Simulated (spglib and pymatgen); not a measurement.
# K3Nb3(BO6)2 structure problem

```yaml
crystal:
  lattice:
    - [8.94319, 0.00000, 0.00000]
    - [-4.47160, 7.74503, 0.00000]
    - [0.00000, 0.00000, 3.96601]
  atoms:
    - { symbol: K, position: [0.40413, 0.00000, 0.50000] }
    - { symbol: K, position: [0.59587, 0.59587, 0.50000] }
    - { symbol: K, position: [0.00000, 0.40413, 0.50000] }
    - { symbol: Nb, position: [0.75298, 0.00000, 0.00000] }
    - { symbol: Nb, position: [0.24702, 0.24702, 0.00000] }
    - { symbol: Nb, position: [0.00000, 0.75298, 0.00000] }
    - { symbol: B, position: [0.66667, 0.33333, 0.00000] }
    - { symbol: B, position: [0.33333, 0.66667, 0.00000] }
    - { symbol: O, position: [0.18963, 0.68551, 0.00000] }
    - { symbol: O, position: [0.49589, 0.81037, 0.00000] }
    - { symbol: O, position: [0.31449, 0.50411, 0.00000] }
    - { symbol: O, position: [0.68551, 0.18963, 0.00000] }
    - { symbol: O, position: [0.81037, 0.49589, 0.00000] }
    - { symbol: O, position: [0.50411, 0.31449, 0.00000] }
    - { symbol: O, position: [0.73563, 0.00000, 0.50000] }
    - { symbol: O, position: [0.26437, 0.26437, 0.50000] }
    - { symbol: O, position: [0.00000, 0.73563, 0.50000] }
    - { symbol: O, position: [0.17792, 0.00000, 0.00000] }
    - { symbol: O, position: [0.82208, 0.82208, 0.00000] }
    - { symbol: O, position: [0.00000, 0.17792, 0.00000] }
```

Q: Compute the reciprocal basis b1, b2, b3 (a_i·b_j = 2π δ_ij).

A: rows in 1/Å:
```
0.7026  0.4056  0.0000
0.0000  0.8113  0.0000
0.0000  0.0000  1.5843
```

Zone volume 0.9030 Å⁻³.

Q: Reduce the Γ-centred 5×5×8 Monkhorst–Pack mesh by symmetry and time reversal: how many points are left?

A: 25 of 200.

The structure is the DFT-relaxed one (GGA, GGA+U or r2SCAN) of Materials Project entry mp-15248. Worked out with spglib and pymatgen to 0.01 Å.
